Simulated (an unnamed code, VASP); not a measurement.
# GeSbH (H-GeGe-H chair under antimonene, AC): VASP beside the unnamed code, part 2 of 2

Aim: how closely do two programs agree when they are given the same cell, functional and k mesh? Of the first pair: The structure shown is the start of the unnamed-code relaxation below; VASP solves that cell, so the two are compared at the walk's first step.

VASP 6.6.1 and the unnamed code.

So far: Set-up; the unnamed code: relaxation, PBE with D3(BJ); VASP: single point, PBE with D3(BJ), start cell, pair 1.

## Step 4: Side by side

Known differences besides the potentials themselves: the unnamed code cuts the interaction across the vacuum, VASP repeats the sheet with a dipole correction (LDIPOL); the data sets hold 60 valence electrons in the unnamed code (on its default PAW (the set named soft_2) files) and 40 in VASP; the cutoff is 420 eV in the unnamed code and 410 eV in VASP. Total energies have different zeros and are not compared.

Forces (eV/Å; atoms numbered as in POSCAR):

| atom | unnamed code x, y, z | VASP x, y, z |
| --- | --- | --- |
| H1 | 0.000, 0.000, -0.629 | 0.000, 0.000, -0.600 |
| H2 | 0.000, 0.000, 0.582 | 0.000, 0.000, 0.558 |
| Ge3 | 0.000, 0.000, 0.969 | 0.000, 0.000, 0.942 |
| Ge4 | 0.000, 0.000, -1.149 | 0.000, 0.000, -1.126 |
| Sb5 | 0.000, 0.000, 0.084 | 0.000, 0.000, -0.008 |
| Sb6 | 0.000, 0.000, 0.143 | 0.000, 0.000, 0.234 |

The forces differ by 33 meV/Å r.m.s., which is 8.2 % of the r.m.s. force of 0.400 eV/Å (both taken over all components). Where the cell holds vacuum, a pressure given here is an average over it and none of the material.

## Step 5: unnamed code: relaxation, PBE with D3(BJ)

This run makes the geometry at which the two programs are then compared.

The structure compared here is the end of the unnamed-code relaxation.

This is the run of step 2 again, met here at its other cell.

## Step 6: VASP: single point, PBE with D3(BJ), relaxed cell, pair 2

The same cell, functional, mesh and smearing now go to VASP, with its own data sets.

Contents of INCAR:

```
SYSTEM = GeSbH
PREC = Accurate
ENCUT = 410
EDIFF = 1E-06
NELM = 120
ISMEAR = -1
SIGMA = 0.05
LREAL = .FALSE.
ALGO = Normal
GGA = PE
IVDW = 12
NBANDS = 26
LORBIT = 11
LWAVE = .FALSE.
LCHARG = .FALSE.
ISIF = 2
LDIPOL = .TRUE.
IDIPOL = 3
DIPOL = 0.5 0.5 0.492
LVHAR = .TRUE.
LASPH = .TRUE.
GGA_COMPAT = .FALSE.
EFERMI = MIDGAP
NELMDL = -8
KPAR = 2
```

Contents of POSCAR:

```
GeSbH
1.0
    4.0505952280      0.0000000000      0.0000000000
   -2.0252976140      3.5079183679      0.0000000000
    0.0000000000      0.0000000000     47.2200000017
H Ge Sb
2 2 2
Direct
    0.6666666667      0.3333333333      0.4109728579
    0.3333333333      0.6666666667      0.4923339765
    0.6666666667      0.3333333333      0.4438141236
    0.3333333333      0.6666666667      0.4594432702
    0.3333333333      0.6666666667      0.5566149041
    0.0000000000      0.0000000000      0.5917128626
```

Contents of KPOINTS:

```
Automatic mesh
0
Gamma
12 12 1
0 0 0
```

The projector-augmented-wave data sets are H, Ge_d and Sb (PBE family, release 64).

Started as:

```sh
$ mpirun -np 2 vasp_std
```

Numbers of over 12 decimals in the logs are rounded to 6 here.

Output:

```text
[... set-up lines as in an earlier step ...]
 entering main loop
       N       E                     dE             d eps       ncg     rms          rms(c)
DAV:   1     0.226577798914E+03    0.22658E+03   -0.15675E+04  1220   0.112E+03
DAV:   2     0.125997403189E+01   -0.22532E+03   -0.22221E+03  1358   0.238E+02
DAV:   3    -0.230807487805E+02   -0.24341E+02   -0.24289E+02  1262   0.102E+02
DAV:   4    -0.240915825155E+02   -0.10108E+01   -0.10096E+01  1388   0.262E+01
[...]
DAV:  26    -0.234908947493E+02   -0.26196E-05   -0.17750E-07   790   0.106E-02    0.171E-04
DAV:  27    -0.234908963543E+02   -0.16050E-05   -0.82067E-08   770   0.293E-03    0.160E-04
DAV:  28    -0.234908967974E+02   -0.44315E-06   -0.28104E-08   688   0.197E-03
   1 F= -.24435849E+02 E0= -.24435848E+02  d E =-.218369E-05
```

Parts of OUTCAR (step 6):

```text
 Edisp (eV)   -0.94495

  Total      -0.18313    -0.18313    -0.11989     0.00000    -0.00000     0.00000
  in kB      -0.43730    -0.43730    -0.28628     0.00000    -0.00000     0.00000
  external pressure =       -0.39 kB  Pullay stress =        0.00 kB

 POSITION                                       TOTAL-FORCE (eV/Angst)
 -----------------------------------------------------------------------------------
      2.02530      1.16931     19.40614         0.000000     -0.000000      0.021354
     -0.00000      2.33861     23.24801         0.000000     -0.000000     -0.019126
      2.02530      1.16931     20.95690         0.000000      0.000000     -0.020068
     -0.00000      2.33861     21.69491        -0.000000     -0.000000      0.017470
     -0.00000      2.33861     26.28336         0.000000     -0.000000     -0.087150
      0.00000      0.00000     27.94068         0.000000     -0.000000      0.087520
 -----------------------------------------------------------------------------------
    total drift:                               -0.000000     -0.000000     -0.001218

  FREE ENERGIE OF THE ION-ELECTRON SYSTEM (eV)
  ---------------------------------------------------
  free  energy   TOTEN  =       -24.4358487736 eV

  energy  without entropy=      -24.4358465899  energy(sigma->0) =      -24.43584768

[... 1 part as in an earlier step ...]

[... 2 further parts left out ...]
[key lines of the parts left out:]
E-fermi :  -2.5435
```

## Step 7: Differences

What differs besides the data sets and the points named for the pairs above, as far as they apply: the data sets hold 60 valence electrons in the unnamed code (on its default PAW (the set named soft_2) files) and 40 in VASP. Total energies have different zeros and are not compared.

Both answers:

| quantity | unnamed code | VASP | difference |
| --- | --- | --- | --- |
| gap on the k mesh (eV) | 0.889 | 0.930 | -0.041 |

Forces (eV/Å; atoms numbered as in POSCAR):

| atom | unnamed code x, y, z | VASP x, y, z |
| --- | --- | --- |
| H1 | 0.000, 0.000, 0.000 | 0.000, 0.000, 0.021 |
| H2 | 0.000, 0.000, 0.000 | 0.000, 0.000, -0.019 |
| Ge3 | 0.000, 0.000, 0.000 | 0.000, 0.000, -0.020 |
| Ge4 | 0.000, 0.000, -0.001 | 0.000, 0.000, 0.017 |
| Sb5 | 0.000, 0.000, 0.000 | 0.000, 0.000, -0.087 |
| Sb6 | 0.000, 0.000, 0.000 | 0.000, 0.000, 0.088 |

The forces differ by 31 meV/Å r.m.s., where the r.m.s. force is 0.000 eV/Å in the unnamed code and 0.031 eV/Å in VASP: the atoms lie near their places of rest in the unnamed code, so a percentage would say little (all taken over all components). A gap on the mesh is an upper bound, since the band edges may lie between its points. Where the cell holds vacuum, a pressure given here is an average over it and none of the material.

## Step 8: Outcome

* r.m.s. force difference (single point, PBE with D3(BJ), start cell, pair 1): 8.2 % of the r.m.s. force
* r.m.s. force difference (single point, PBE with D3(BJ), relaxed cell, pair 2): 31 meV/Å
* difference in gap on the k mesh (single point, PBE with D3(BJ), relaxed cell, pair 2): -0.041 eV

The r.m.s. force difference is 8.2 % of the r.m.s. force (single point, PBE with D3(BJ), start cell, pair 1), beyond the 3 % picked in this series as the mark of a large difference. The data sets hold unlike numbers of valence electrons (60 in the unnamed code and 40 in VASP), so part of the differences may come from the potentials. What causes the difference of the single point, PBE with D3(BJ), start cell, pair 1 pair stays open here. What causes the difference of the single point, PBE with D3(BJ), relaxed cell, pair 2 pair stays open here. Such differences can come from data sets, numerical settings and the points named under the comparisons, not from the functional's error against experiment.

[Lines on the potential files, build, host, timing and source positions are cut from VASP's logs without a mark.]

[Logs are printed without paths, hosts, clocks, repeated set-up lines and the standing remarks that a program may print on its own settings, such as how far it seeks lower states.]

[Hosts, paths, dates, database ids (printed as entryN), source tags and the programs' standing remarks are cut or masked in the printed files.]

[VASP runs that did not converge can be left out without a line of their own.]
